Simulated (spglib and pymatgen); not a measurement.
# ZrIn3 in I4/mmm

```cif
data_In6Zr2
_chemical_formula_sum 'Zr2 In6'
_space_group_name_H-M_alt 'I4/mmm'
_space_group_IT_number 139
_space_group_name_Hall '-I 4 2'
_cell_length_a 4.26303
_cell_length_b 4.26303
_cell_length_c 9.87022
_cell_angle_alpha 90.000
_cell_angle_beta 90.000
_cell_angle_gamma 90.000
loop_
_atom_site_label
_atom_site_type_symbol
_atom_site_symmetry_multiplicity
_atom_site_Wyckoff_symbol
_atom_site_fract_x
_atom_site_fract_y
_atom_site_fract_z
_atom_site_occupancy
Zr1 Zr 2 a 0.00000 0.00000 0.00000 1
In1 In 4 d 0.00000 0.50000 0.25000 1
In2 In 2 b 0.00000 0.00000 0.50000 1
```

Task: Describe the stacking of atomic layers parallel to (001) and the surface mesh of an ideal cut.

Result: Surface mesh 4.263 Å × 4.263 Å, angle 90.0°, area 18.17 Å². The stacking repeats (up to a lateral shift) every 4.935 Å. Layers (atoms within 0.1 Å grouped), per mesh:

```tsv
layer	height (Å)	atoms	gap to next (Å)
1	0.00	In Zr	2.47
2	2.47	In2	2.47
```

Structure: Materials Project mp-570578, relaxed with DFT. Analysis: spglib and pymatgen, 0.01 Å.
